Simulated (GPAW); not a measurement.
# Sc2NO2 MXene monolayer in an electric field, part 2 of 2

How does Sc2NO2 MXene monolayer screen a perpendicular field?

GPAW 26.7.0; GPAW, PAW setups; layer in a repeated cell with vacuum, relaxation of atoms and in-plane cell (the session's first sound run).

So far, dipole along the normal (e·Å): step 2 (relaxing the atoms) -1.5e-4; step 3 (plane waves, PBE) -9.1e-5; step 4 (In a field) -0.0542; step 5 (field on) -0.0271.

### Step 8. Field on

Level of this step: GPAW, PAW setups; slab in vacuum (GPAW).

File run.py:

```python
import json
import numpy as np
from ase import Atoms
from gpaw import GPAW, PW
from gpaw.external import ConstantElectricField

slab = Atoms(
    ['O', 'Sc', 'N', 'Sc', 'O'],
    positions=[
        [0.00000, 1.84709, 8.00000],
        [1.59962, 0.92354, 8.80792],
        [0.00000, 0.00000, 10.23949],
        [0.00000, 1.84709, 11.67108],
        [1.59962, 0.92354, 12.47899]],
    cell=[[3.19925, -0.0, 0.0], [-1.59962, 2.77063, 0.0], [0.0, 0.0, 20.479]],
    pbc=[True, True, False])

slab.calc = GPAW(mode=PW(500), xc='PBE', kpts={'size': (12, 12, 1), 'gamma': True},
                 occupations={'name': 'fermi-dirac', 'width': 0.05}, nbands='160%',
                 convergence={'density': 1e-05}, maxiter=200,
                 poissonsolver={'dipolelayer': 'xy'},
                 external=ConstantElectricField(0.1, [0, 0, 1]),
                 symmetry={'tolerance': 1e-3}, txt='slab.txt')
result = {}
energy = slab.get_potential_energy()
fermi = slab.calc.get_fermi_level()
v = slab.calc.get_electrostatic_potential().mean((0, 1)) - fermi
n = slab.calc.get_pseudo_density().mean((0, 1))
L = slab.cell[2, 2]
z = np.arange(len(v)) * L / len(v)
low, high = slab.positions[:, 2].min(), slab.positions[:, 2].max()
below, above = np.interp([low - 5.8, high + 5.8], z, v)
slopes = [np.interp(x, z, np.gradient(v, z)) for x in (low - 5.8, high + 5.8)]
eps = np.array([[slab.calc.get_eigenvalues(k, s) for k in range(len(slab.calc.get_ibz_k_points()))]
                for s in range(slab.calc.get_number_of_spins())]) - fermi
top, bottom = eps[eps < 0].max(), eps[eps > 0].min()
dipole = slab.get_dipole_moment()[2]
print(f'energy {energy:.4f} eV, Fermi level {fermi:.4f} eV, dipole {dipole:.5f} e A')
print(f'potential 5.8 A off the faces, from the Fermi level: lower {below:.4f} eV, upper {above:.4f} eV')
print(f'slope of the potential there: lower {slopes[0]:.5f}, upper {slopes[1]:.5f} eV/A')
print(f'nearest levels on the mesh: {top:.4f} and {bottom:.4f} eV')
print('magnetic moment', round(slab.get_magnetic_moment(), 3))
result.update(energy=energy, fermi=fermi, dipole=dipole, below=below, above=above, slopes=slopes, edges=[top, bottom],
              z=z.tolist(), v=v.tolist(), n=n.tolist(), positions=slab.positions.tolist(),
              forces=slab.get_forces(apply_constraint=False).tolist(), moments=slab.get_magnetic_moments().tolist())
json.dump(result, open('result.json', 'w'))
```

Run with:

```
> OMP_NUM_THREADS=1 OPENBLAS_NUM_THREADS=1 python run.py
```

The program printed:

```text
energy -38.5763 eV, Fermi level -3.3912 eV, dipole 0.02709 e A
potential 5.8 A off the faces, from the Fermi level: lower 7.7250 eV, upper 7.1721 eV
slope of the potential there: lower -0.00095, upper 0.00095 eV/A
nearest levels on the mesh: -0.0162 and 0.0033 eV
magnetic moment 0.0
```

The job ended after 5.3 min (1 thread of Arm Neoverse V1, shared host; peak memory 0.52 GiB).

The dipole is now 0.0271 e Å, against -9.1e-5 in the run without a field.

### Step 9. Field on

run.py, as its differences from that of step 8:

```diff
@@ -21,3 +21,3 @@
                  poissonsolver={'dipolelayer': 'xy'},
-                 external=ConstantElectricField(0.1, [0, 0, 1]),
+                 external=ConstantElectricField(0.2, [0, 0, 1]),
                  symmetry={'tolerance': 1e-3}, txt='slab.txt')
```

The program printed:

```text
energy -38.5803 eV, Fermi level -3.3916 eV, dipole 0.05416 e A
potential 5.8 A off the faces, from the Fermi level: lower 8.0021 eV, upper 6.8965 eV
slope of the potential there: lower -0.00095, upper 0.00096 eV/A
nearest levels on the mesh: -0.0163 and 0.0033 eV
magnetic moment 0.0
```

Wall time 5.3 min (1 thread); peak memory 0.52 GiB.

Table of electrostatic potential energy of an electron (without an applied field's), less the Fermi level, planar mean by z:

```csv
z (Å),"electrostatic potential energy of an electron (without an applied field's), less the Fermi level, planar mean (eV)"
0,7.45
1,8.00
2,8.00
3,8.00
4,8.00
5,8.00
6,7.97
7,7.20
8,-9.79
9,-11.7
10,-4.56
11,-2.97
12,-11.6
13,2.71
14,6.77
15,6.89
16,6.89
17,6.90
18,6.90
19,6.90
20,6.90
```

The dipole is now 0.0542 e Å, against -9.1e-5 in the run without a field.

### Step 10. In a field

run.py, as its differences from that of step 9:

```diff
@@ -21,3 +21,3 @@
                  poissonsolver={'dipolelayer': 'xy'},
-                 external=ConstantElectricField(0.2, [0, 0, 1]),
+                 external=ConstantElectricField(0.3, [0, 0, 1]),
                  symmetry={'tolerance': 1e-3}, txt='slab.txt')
```

The program printed:

```text
energy -38.5871 eV, Fermi level -3.3923 eV, dipole 0.08125 e A
potential 5.8 A off the faces, from the Fermi level: lower 8.2798 eV, upper 6.6211 eV
slope of the potential there: lower -0.00094, upper 0.00096 eV/A
nearest levels on the mesh: -0.0164 and 0.0034 eV
magnetic moment 0.0
```

Wall time 5.5 min (1 thread); peak memory 0.52 GiB.

The dipole is now 0.0813 e Å, against -9.1e-5 in the run without a field.

### Step 11. The series

The members are put on one axis.

This step: induced dipole against applied field (GPAW 26.7.0).

The dipole along the normal by field:

```csv
field (V/Å),dipole along the normal (e·Å)
-0.200,-0.0542
-0.100,-0.0271
-0.050,-0.0135
0.000,-9.1e-5
0.050,0.0135
0.100,0.0271
0.200,0.0542
0.300,0.0813
```

### Step 12. A changed run

One more run, with changed settings.

This step: GPAW, PAW setups; slab in vacuum (GPAW 26.7.0).

run.py, as its differences from that of step 10:

```diff
@@ -19,5 +19,5 @@
                  occupations={'name': 'fermi-dirac', 'width': 0.05}, nbands='160%',
-                 convergence={'density': 1e-05}, maxiter=200,
+                 convergence={'density': 1e-05}, maxiter=50,
                  poissonsolver={'dipolelayer': 'xy'},
-                 external=ConstantElectricField(0.3, [0, 0, 1]),
+                 external=ConstantElectricField(1.5, [0, 0, 1]),
                  symmetry={'tolerance': 1e-3}, txt='slab.txt')
```

The program printed:

```text
gpaw.KohnShamConvergenceError: Did not converge!  See text output for help.
```

It took 14 min on 1 thread; peak memory 0.47 GiB.

No converged result was reached; the numbers in the log don't describe the system.

The fault put into the input: a field far too strong, under a cap of 50 iterations, which ended the run (field = 1.5).

### Step 13. Outcome

| Item | Value |
| --- | --- |
| work function, both faces | 7.45 eV |
| dipole along the normal | -9.1e-5 e Å |
| induced dipole per field | 0.271 e Å per V/Å |
| out-of-plane polarisability per area, α/(ε0 A) | 5.53 Å |

In words: The field induces 0.271 e Å per V/Å, a polarisable thickness α/(ε0 A) of 5.53 Å beside 4.48 Å between the outermost nuclei. A perfect conductor would give the distance between its two image planes; a dielectric of thickness t gives t(1 - 1/ε). The induced dipole is linear in the field over this range. The cell holds an odd number of electrons, so without spin polarisation it must come out metallic and without a moment, whatever its true state. The layer's cell and atoms come from the relaxation; spin-orbit coupling and temperature are left out.

[Logs are printed without paths, hosts, clocks, repeated set-up lines and the standing remarks that a program may print on its own settings, such as how far it seeks lower states.]

[Hosts, paths, dates, database ids (printed as entryN), source tags and the programs' standing remarks are cut or masked in the printed files.]
